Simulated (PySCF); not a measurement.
Gas-phase reaction: F₂ + 2 C₂F₅ = 4 CF₃

Computed with PySCF and rigid-rotor harmonic-oscillator thermochemistry at 1 bar. † marks an energy on the PBE0/def2-TZVP geometry and frequencies; other levels use their own. MP2 and CCSD(T) freeze the core. Open shells (unrestricted): C₂F₅ (multiplicity 2), CF₃ (multiplicity 2); the rest are closed-shell singlets. C₂F₅: computed as isolated molecules; such fragments, hydroxides, amides, oligomers or adducts are transient or little studied in the gas. MP2 isn't extrapolated to the basis-set limit. CCSD(T) isn't extrapolated to the basis-set limit.

| level | ΔH°(298 K), kJ |
|---|---|
| CCSD(T)/def2-SVP† | -95 |
| HF/def2-TZVP† | (withheld) |
| MP2/def2-TZVPP† | -106 |
| PBE0/def2-QZVP† | (withheld) |
| PBE0/def2-SVP† | -106 |
| PBE0/def2-TZVP | -113 |
| r2SCAN/def2-TZVP† | (withheld) |
| LDA/def2-TZVP† | -43 |
| ωB97M-V/def2-TZVP† | (withheld) |

Question: What belongs in the gaps?

Answer: 
- HF/def2-TZVP†, ΔH°(298 K), kJ: -267
- PBE0/def2-QZVP†, ΔH°(298 K), kJ: -116
- r2SCAN/def2-TZVP†, ΔH°(298 K), kJ: -118
- ωB97M-V/def2-TZVP†, ΔH°(298 K), kJ: -69
